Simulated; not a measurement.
## Do energy and pressure agree? Two volumes of LiH (I4mm, 2 atoms in the cell)

```
CELL_PARAMETERS angstrom
      0.00000     2.05020     2.05020
      2.05020     0.00000     2.05020
      2.05020     2.05020     0.00000
ATOMIC_POSITIONS crystal
  Li 0.01219 0.01219 0.98781
  H  0.50000 0.50000 0.50000
```

Level of theory: PBE (plane waves, PAW).

Settings: basis.ecutwfc = 1010 eV; kpoints.mp_grid.grid = 10 10 10; hamiltonian.xc = pbe; hamiltonian.pseudopotentials = {kind: paw} (the program's default PAW files); scf.occupations.method = fermi_dirac; scf.occupations.width = 0.05 eV. This cutoff ends a ladder whose last two steps agree within 1 meV/atom.

The second cell is the first with its lattice scaled by 0.98, at the same fractional positions.

The starting cell has typed, rounded lattice constants, without a prior relaxation at this level. Its lattice was rescaled by up to half a per cent. One atom was moved a little off its site on purpose. The program's pressure includes its estimate of the finite-basis (Pulay) stress.

| cell | volume (Å³/atom) | pressure (GPa) | F less the first cell's (meV/atom) |
|---|---|---|---|
| first | 8.6176 | -2.21 | 0.00 |
| second | 8.1109 | -0.28 | ? |

Task: Estimate the energy of the second cell from the pressures, and the bulk modulus between the two volumes.

Result: With P = −dF/dV, the trapezoid gives ΔF ≈ −(P₁ + P₂)/2 · ΔV = −(-1.245 GPa) · (-0.5067 Å³) = -3.94 meV/atom (1 eV/Å³ = 160.22 GPa). The modulus at fixed fractional positions is B = −ΔP/Δln V = 32 GPa, a mean over the interval; zero pressure lies outside it, so this is not the modulus at equilibrium. P(V) is curved, so the trapezoid lies high by about |ΔV|³·B·(1 + B′)/(12·V̄²) = 0.15 meV/atom for an assumed B′ = 4, which leaves -4.09 meV/atom. The runs gave -4.08 meV/atom, a miss of 0.01 meV/atom. Cases were kept where this miss is small, so the page shows the method and is no test of it.

Left out of this page: 15 runs of the series outside the window shown, repeating another row's setting, or not comparable.

Keys are those of the program.
